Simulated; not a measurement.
Consider the strain energy of TeO2, cell A over cell B. The value is E(A) − E(B), in meV per atom.

A: TeO2 (P2₁2₁2₁), 12 atoms in the cell, strained: lattice held at the given values, k-point mesh 6×6×4 on the run's own vectors.
```xyz
12
Lattice="4.8983 0.0000 0.0000 0.0000 4.7535 0.0000 0.0000 0.0000 7.6541" Properties=species:S:1:pos:R:3 pbc="T T T"
Te     0.1173     0.1028    -0.0055
Te     2.3318     2.4795     5.7461
Te     4.7810     4.6507     3.8216
Te     2.5664     2.2740     1.9190
O      1.2044     0.6873     1.4598
O      1.8064     3.6282     7.1867
O      3.6938     4.0662     5.2868
O      3.0918     1.1253     3.3597
O      3.6536     1.6894     0.4538
O      4.2555     3.5020     2.3809
O      1.2447     3.0640     4.2808
O      0.6427     1.2515     6.2080
```

B: TeO2 (P4₃2₁2), 12 atoms in the cell, k-point mesh 8×8×6 on the run's own vectors.
```
O2Te
1.0
    4.99606     0.00000     0.00000
    0.00000     4.99606     0.00000
    0.00000     0.00000     7.65396
Te O
4 8
Cartesian
  0.17256   0.17256   0.00000
  2.32547   2.67059   5.74047
  4.82350   4.82350   3.82698
  2.67059   2.32547   1.91349
  1.27674   0.72855   1.45215
  1.76948   3.77477   7.19261
  3.71932   4.26751   5.27913
  3.22659   1.22129   3.36564
  3.77477   1.76948   0.46134
  4.26751   3.71932   2.37483
  1.22129   3.22659   4.28832
  0.72855   1.27674   6.20181
```

Plane-wave PAW calculations with the program, its PAW set soft_1, cutoff 420 eV, 500 eV for r2SCAN. The structures are at rest with PBE, within the held lattices; other levels are single points on them. HSE06 runs on coarser k-point meshes, mended by the PBE difference between the two meshes. Neutral cells; Fermi-Dirac smearing of at most 0.05 eV in the solids, energies taken to zero width. The lattices are those relaxed with PBE or held as stated, so at other levels the solids can be strained, which adds to the spread. A dispersion term (D3(BJ), or D4 for r2SCAN) was computed beside these levels and is taken off wherever the name lacks it. Space groups of crystals are read within 0.01 Å. Nuclei at rest; no vibrational terms. No structure search was made; lower ones may exist. Spin-orbit coupling is left out.

### Question
Predict the value from HSE06.

### Answer
-1 meV/atom for A less B, too close to call.

### Question
How does the value move with the functional?

### Answer
```csv
Method,value (meV/atom),less HSE06
PBE,10,11
r2SCAN,-7,-6
```

The levels shown span 17 meV/atom, from r2SCAN (-7) to PBE (10). They disagree on the sign.
